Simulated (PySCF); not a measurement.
Gas-phase reaction: i-Si₄H₁₀ + 3 H₂ ⇌ 4 SiH₄

Computed with PySCF and rigid-rotor harmonic-oscillator thermochemistry at 1 bar. † marks an energy on the PBE0/def2-TZVP geometry and frequencies; other levels use their own. MP2 and CCSD(T) freeze the core. 6-31G* has spherical d functions here. All species are closed-shell singlets. MP2 isn't extrapolated to the basis-set limit; its ΔH°(298 K) is -54.9 kJ in def2-SVP and -28.9 kJ in def2-TZVPP. CCSD(T) isn't extrapolated to the basis-set limit. The harmonic model lacks anharmonicity and excited electronic states, which grow with temperature; levels with a mode under 35 cm⁻¹ are left out. Internal rotation in i-Si₄H₁₀ is treated as a harmonic vibration of one conformer, which makes the entropy rough.

ΔH° and ΔS° at 298 K: CCSD(T)/def2-SVP† -63 kJ, 18 J/K; HF/6-31G* -116 kJ, 22 J/K; MP2/def2-TZVPP† -29 kJ, 18 J/K.

Problem. With the heat capacities included, give log10 K (1 bar) at 600, 1000, 1600, 2000, 2500 K from CCSD(T)/def2-SVP†, HF/6-31G*, MP2/def2-TZVPP†.

Solution. 
| T (K) | CCSD(T)/def2-SVP† | HF/6-31G* | MP2/def2-TZVPP† |
|---|---|---|---|
| 600 | 5.8 | 10.5 | 2.8 |
| 1000 | 2.7 | 5.5 | 0.9 |
| 1600 | 0.7 | 2.4 | -0.5 |
| 2000 | -0.1 | 1.4 | -0.9 |
| 2500 | -0.7 | 0.5 | -1.4 |
